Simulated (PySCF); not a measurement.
Gas-phase reaction: B2O + 2 H2O2 → B(OH)3 + HBO2

Energies from PySCF (xtb for GFN2), thermal terms from the rigid-rotor harmonic-oscillator model, ideal gas at 1 bar. S°(298 K) at PBE0/def2-TZVP differs from the NASA 1993 table for B2O (+19 J/mol/K), H2O2 (-8 J/mol/K); whether the harmonic model or the table's entry is off was not settled. † marks an energy on the PBE0/def2-TZVP geometry and frequencies; other levels use their own. CCSD(T) freezes the core. 6-31G* has spherical d functions here. All species are closed-shell singlets. No R ln 2 is added for the mirror-image form of H2O2. CCSD(T) isn't extrapolated to the basis-set limit; its ΔH°(298 K) is -1476.5 kJ in def2-SVP and -1438.8 kJ in def2-TZVPP. The harmonic model lacks anharmonicity and excited electronic states, which grow with temperature; levels with a mode under 35 cm⁻¹ are left out. Strong static correlation: B2O. Internal rotation in H2O2, B(OH)3 is treated as a harmonic vibration of one conformer, which makes the entropy rough. Soft modes under 120 cm⁻¹ make the harmonic entropy rough for B2O. Warning, point group unlike the PBE0 one: H2O2 (GFN2-xTB).

```csv
level,"ΔE electronic, kJ","ΔH°(298 K), kJ","ΔS°(298 K), J/K","ΔG°(2000 K), kJ"
CCSD(T)/def2-SVP†,-1493,-1477,-187,-1107
GFN2-xTB,-1399,-1387,-169,-1061
HF/6-31G*,-1477,-1463,-176,-1116
PBE/def2-SVP,-1506,-1488,-171,-1150
PBE0/def2-TZVP,-1493,-1476,-187,-1107
ωB97M-V/def2-TZVP†,-1464,-1448,-187,-1078
ωB97X-V/def2-TZVP†,-1464,-1448,-187,-1078
```
ΔH° is lowest at PBE/def2-SVP and highest at GFN2-xTB. No reference value is set beside these.
